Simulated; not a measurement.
Functionals side by side, with their cost (level): K₂SnHgSe₄ (I-42m, 8 atoms in the cell)

Cell: a = 6.6798 Å, b = 6.6798 Å, c = 6.6798 Å, α = 105.84°, β = 105.84°, γ = 117.00°.

Program: an electronic-structure code, default PAW files made with PBE; each row names its functional.

Base settings: basis.ecutwfc = 420 eV; kpoints.mp_grid.grid = 2 2 2; kpoints.mp_grid.shift = 0.5 0.5 0.5; hamiltonian.xc = hse06; hamiltonian.pseudopotentials = {kind: paw} (the program's default PAW files); scf.occupations.method = fixed.

Differences are taken from HSE06, a reference of convenience: it is no measurement, and no ranking of the functionals follows.

Core times come from one kind of shared machine and are given to one figure; runs under 30 s give none.

The starting cell comes from a database of computed structures (which also holds hypothetical and non-ambient phases and stackings), without a prior relaxation at this level. Its lattice was rescaled by a random factor within 2.5 % of one. Spin-orbit coupling is off. The program's pressure includes its estimate of the finite-basis (Pulay) stress. The shifted mesh does not hold Γ, so a gap read on it misses any band edge there.

| level | gap on the mesh less reference (eV) | pressure less reference (GPa) | largest difference in the force on any atom (eV/Å) | core time / reference (rough) |
|---|---|---|---|---|
| PBEsol | -0.966 | -0.88 | 0.174 | – |
| PBE0 | 0.707 | -0.10 | 0.008 | 1 |
| HSE06 | 0.000 | 0.00 | 0.000 | 1 |

Keys are those of the program.
